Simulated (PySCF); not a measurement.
Gas-phase reaction: 2 TiCl4.NH3 = 2 TiCl4 + N2 + 6 H

Computed with PySCF and rigid-rotor harmonic-oscillator thermochemistry at 1 bar. † marks an energy on the PBE0/def2-TZVP geometry and frequencies; other levels use their own. Open shells (unrestricted): H (multiplicity 2); the rest are closed-shell singlets. B3LYP is the form with VWN-RPA correlation. Adducts (TiCl4.NH3) have no counterpoise correction, and HF, PBE, BLYP, B3LYP and PBE0 lack dispersion. TiCl4.NH3: computed as isolated molecules; such fragments, hydroxides, amides, oligomers or adducts are transient or little studied in the gas.

PBE/def2-TZVP† gives ΔH°(298 K) = 1455 kJ.

Q: What do LDA/def2-TZVP†, PBE/def2-SVP, B3LYP/def2-TZVP† give?

A: LDA/def2-TZVP†: 1724 kJ; PBE/def2-SVP: 1475 kJ; B3LYP/def2-TZVP†: 1486 kJ. For scale, ΔH°(298 K) is 1455 kJ at this level, 1522 kJ at ωB97M-V/def2-TZVP†, and runs from 1136 to 2020 kJ over the 19 levels computed.
